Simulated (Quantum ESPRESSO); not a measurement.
# How field gradients follow strain in Cs$_{2}$LiYF$_{6}$ (Fm-3m)

```
Cs2LiYF6
1.0
    0.00000     4.48083     4.48083
    4.48083     0.00000     4.48083
    4.48083     4.48083     0.00000
Cs Li Y F
2 1 1 6
Direct
  0.25000   0.25000   0.25000
  0.75000   0.75000   0.75000
  0.50000   0.50000   0.50000
  0.00000   0.00000   0.00000
  0.24672   0.24672   0.75328
  0.75328   0.75328   0.24672
  0.75328   0.24672   0.24672
  0.24672   0.75328   0.75328
  0.24672   0.75328   0.24672
  0.75328   0.24672   0.75328
```
Geometry: a computed entry of the Materials Project; it was not checked against measured cells. It is Cs2LiYF6 in Fm-3m; whether this form has been observed was not checked. Stability against distortions was not tested. Forces on the atoms reach 0.13 eV/Å at this level. The run has no spin polarisation.

Isotropic strain: all lattice vectors are scaled together, so the volume changes by about three times as much; fractional positions kept.

Method: field gradients by a PBE PAW density (pw.x of a modified build of Quantum ESPRESSO, JTH datasets) with the all-electron reconstruction of Petrilli and co-workers, 22.5 Ha, k-mesh 5×5×5 through Γ. Values are those of the named site's first atom. Cores are frozen. Against all-electron runs on small test molecules, this scheme's |Vzz| missed by +6 % on Li, −6 to +4 % (−29 % in KF) on F. Cs, Y had no test against all-electron runs. Spin–orbit coupling is left out, a limit on Cs.

Unchanged cell: Vzz F (a.u.) = 0.259.

### Question
How do these values move along the path (lattice scale factor: 0.98, 1.02)?

### Answer
| lattice scale factor | Vzz F (a.u.) |
|---|---|
| 0.98 | 0.209 |
| 1 | 0.259 |
| 1.02 | 0.307 |
